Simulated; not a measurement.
The gradient vanishes at this geometry of [C2H6ClGe]+.

```xyz
10

C     -1.5148    -0.5446     0.0890
Ge    -0.1051     0.6744    -0.9483
C      1.6062    -0.1292     0.0313
Cl    -0.3586     2.6467    -0.1495
H     -1.3708    -0.3165     1.1497
H     -1.2655    -1.5659    -0.2137
H     -2.4362    -0.1398    -0.3518
H      2.3742     0.5077    -0.4289
H      1.4409     0.0460     1.0991
H      1.6299    -1.1787    -0.2769
```
Charge +1, spin multiplicity 3.

### Question
Is this stationary point a minimum or a saddle point for PBE/def2-TZVP, unrestricted? Give the evidence from the Hessian.

### Answer
Minimum. Harmonic wavenumbers (cm⁻¹): 76, 86, 120, 135, 160, 267, 357, 410, 630, 636, 669, 672, 1040, 1102, 1333, 1337, 1355, 1366, 2980, 2982, 3118, 3120, 3150, 3153. At this level the state lies 60.2 kcal/mol above the end found at multiplicity 1. At this point <S²> = 2.01.
